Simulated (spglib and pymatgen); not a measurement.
# MnTlH$_{2}$OF$_{4}$ structure problem

Space group C2/c (No. 15); a = 13.846 Å, b = 6.728 Å, c = 10.754 Å, α = 90.00°, β = 103.37°, γ = 90.00°

```
atom  site  symmetry       x       y       z
----  ----  --------  ------  ------  ------
Mn      4d        -1  0.2500  0.2500  0.5000
Mn      4e         2  0.0000  0.2429  0.2500
Tl      8f         1  0.4175  0.2378  0.0630
H       8f         1  0.1803  0.0924  0.7043
H       8f         1  0.2045  0.3791  0.2473
O       8f         1  0.2646  0.3145  0.2983
F       8f         1  0.1074  0.2555  0.4374
F       8f         1  0.2505  0.4773  0.0333
F       8f         1  0.0709  0.0449  0.1849
F       8f         1  0.0735  0.4404  0.1887
```

Problem. List the spots of the zero-order Laue zone for the beam along [101].

Solution. one of each Friedel pair, out to 0.59 1/Å (kinematic intensities, thin crystal, no double diffraction; above 0.5 % of the strongest):

```csv
hkl,g (1/Å),d (Å),I (%)
2 0 -2,0.213,4.690,43
020,0.297,3.364,100
3 1 -3,0.353,2.836,20
3 -1 -3,0.353,2.836,20
2 2 -2,0.366,2.734,17
2 -2 -2,0.366,2.734,17
4 0 -4,0.426,2.345,9.7
1 3 -1,0.458,2.181,2.0
1 -3 -1,0.458,2.181,2.0
4 2 -4,0.520,1.924,1.4
4 -2 -4,0.520,1.924,1.4
3 3 -3,0.549,1.822,32
3 -3 -3,0.549,1.822,32
5 1 -5,0.553,1.807,46
5 -1 -5,0.553,1.807,46
040,0.594,1.682,68
```

The structure is the DFT-relaxed one (GGA, GGA+U or r2SCAN) of Materials Project entry mp-695911. (spglib and pymatgen; tolerance 0.01 Å.)
